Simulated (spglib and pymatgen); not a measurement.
# NbCrFe in Amm2

Space group Amm2 (No. 38); a = 7.8025 Å, b = 4.8285 Å, c = 8.4933 Å, α = β = γ = 90.00°

```csv
atom,site,symmetry,x,y,z
Nb,4c,.m.,0.1924,0.0000,0.6668
Nb,4c,.m.,0.3147,0.0000,0.3342
Cr,4c,.m.,0.2591,0.0000,0.0009
Cr,4d,m..,0.0000,0.2441,0.4142
Fe,2a,mm2,0.0000,0.0000,0.1708
Fe,4e,m..,0.5000,0.2564,0.0847
Fe,2b,mm2,0.5000,0.5000,0.3275
```

Problem. Decompose the zone-centre vibrations into irreducible representations and say which are IR or Raman active.

Solution. Point group mm2, 12 atoms in the primitive cell, 36 modes. Γ = 12A1 + 5A2 + 10B1 + 9B2. Acoustic: A1 + B1 + B2. IR active: 11A1 + 9B1 + 8B2. Raman active: 11A1 + 5A2 + 9B1 + 8B2. Silent: none. (Labels as in phonopy's character tables, standard setting.)

Problem. Which tensor components does the point group allow?

Solution. 
```
Item                                                                                   Result
------------------------  -------------------------------------------------------------------
Point group                                                                               mm2
Centre of inversion                                                                        no
Chiral (Sohncke) group                                                                     no
Spontaneous polarisation                                                allowed, components z
Dielectric tensor                                       3 independent; non-zero ε11, ε22, ε33
Piezoelectric tensor                          5 independent; non-zero d15, d24, d31, d32, d33
Elastic tensor            9 independent; non-zero C11, C12, C13, C22, C23, C33, C44, C55, C66
```

(Cartesian frame: a along x, b in the xy plane; Voigt indices.)

The structure is the DFT-relaxed one (GGA, GGA+U or r2SCAN) of Materials Project entry mp-1220546. Analysis: spglib and pymatgen, 0.01 Å.
